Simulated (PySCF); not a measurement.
Gas-phase reaction: 4 SnH₂ + 2 SnCl₃ = SnH₃Cl + 5 SnHCl

Computed with PySCF (xtb for GFN2) and rigid-rotor harmonic-oscillator thermochemistry at 1 bar. † marks an energy on the PBE0/def2-TZVP geometry and frequencies; other levels use their own. MP2 freezes the core. Open shells (unrestricted): SnCl₃ (multiplicity 2); the rest are closed-shell singlets. GFN2 has no spin-polarisation term. B3LYP is the form with VWN-RPA correlation. Sn: scalar-relativistic def2 core potential, no spin-orbit coupling. SnH₂, SnCl₃, SnH₃Cl, SnHCl: computed as isolated molecules; such fragments, hydroxides, amides, oligomers or adducts are transient or little studied in the gas. MP2 isn't extrapolated to the basis-set limit; its ΔH°(298 K) is -287.6 kJ in def2-SVP and -345.6 kJ in def2-TZVPP. The harmonic model lacks anharmonicity and excited electronic states, which grow with temperature; levels with a mode under 35 cm⁻¹ are left out. Soft modes under 120 cm⁻¹ make the harmonic entropy rough for SnCl₃.

ΔH° and ΔS° at 298 K: B3LYP/def2-TZVP† -329 kJ, 25 J/K; GFN2-xTB -293 kJ, 10 J/K; HF/def2-TZVP† -281 kJ, 25 J/K; MP2/def2-SVP† -288 kJ, 25 J/K; MP2/def2-TZVPP† -346 kJ, 25 J/K.

Question: With the heat capacities included, give log10 K (1 bar) at 500, 600, 1400, 1600, 2000 K from B3LYP/def2-TZVP†, GFN2-xTB, HF/def2-TZVP†, MP2/def2-SVP†, MP2/def2-TZVPP†.

Answer: 
```json
[
 {"T (K)": "500", "B3LYP/def2-TZVP†": "35.6", "GFN2-xTB": "31.1", "HF/def2-TZVP†": "30.6", "MP2/def2-SVP†": "31.3", "MP2/def2-TZVPP†": "37.3"},
 {"T (K)": "600", "B3LYP/def2-TZVP†": "29.8", "GFN2-xTB": "26.0", "HF/def2-TZVP†": "25.6", "MP2/def2-SVP†": "26.2", "MP2/def2-TZVPP†": "31.3"},
 {"T (K)": "1400", "B3LYP/def2-TZVP†": "13.2", "GFN2-xTB": "11.4", "HF/def2-TZVP†": "11.4", "MP2/def2-SVP†": "11.7", "MP2/def2-TZVPP†": "13.9"},
 {"T (K)": "1600", "B3LYP/def2-TZVP†": "11.7", "GFN2-xTB": "10.0", "HF/def2-TZVP†": "10.1", "MP2/def2-SVP†": "10.3", "MP2/def2-TZVPP†": "12.2"},
 {"T (K)": "2000", "B3LYP/def2-TZVP†": "9.5", "GFN2-xTB": "8.1", "HF/def2-TZVP†": "8.2", "MP2/def2-SVP†": "8.4", "MP2/def2-TZVPP†": "9.9"}
]
```
